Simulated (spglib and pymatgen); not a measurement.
This cell was written in a non-standard basis with a shifted origin.

```cif
data_Nd2Ni2Sb4
_chemical_formula_sum 'Nd2 Ni2 Sb4'
_space_group_name_H-M_alt 'P 1'
_space_group_IT_number 1
_cell_length_a 9.78763
_cell_length_b 11.59212
_cell_length_c 4.39201
_cell_angle_alpha 67.736
_cell_angle_beta 90.000
_cell_angle_gamma 147.601
loop_
_space_group_symop_operation_xyz
  'x, y, z'
loop_
_atom_site_label
_atom_site_type_symbol
_atom_site_fract_x
_atom_site_fract_y
_atom_site_fract_z
_atom_site_occupancy
Nd1 Nd 0.00065 0.61069 0.53567 1
Nd2 Nd 0.98509 0.11069 0.53567 1
Ni1 Ni 0.24287 0.61069 0.03567 1
Ni2 Ni 0.74287 0.11069 0.03567 1
Sb1 Sb 0.74287 0.61069 0.03567 1
Sb2 Sb 0.24287 0.11069 0.03567 1
Sb3 Sb 0.61393 0.11069 0.53567 1
Sb4 Sb 0.37181 0.61069 0.53567 1
```

Problem. Find the space group, the conventional cell and the occupied Wyckoff positions.

Solution. Tetragonal, point group 4/mmm, Pearson symbol tP8; the primitive cell holds 8 atoms. Sites, in one of the equivalent choices of origin:

Space group P4/nmm, origin choice 1 (No. 129); a = 4.3920 Å, b = 4.3920 Å, c = 9.7876 Å, α = 90.00°, β = 90.00°, γ = 90.00°

```tsv
atom	site	symmetry	x	y	z
Nd	2c	4mm	0.5000	0.0000	0.2578
Ni	2b	-4m2	0.5000	0.5000	0.5000
Sb	2a	-4m2	0.0000	0.0000	0.0000
Sb	2c	4mm	0.0000	0.5000	0.3711
```

The structure is the DFT-relaxed one (GGA, GGA+U or r2SCAN) of Materials Project entry mp-1078507. By spglib and pymatgen, symprec 0.01 Å.
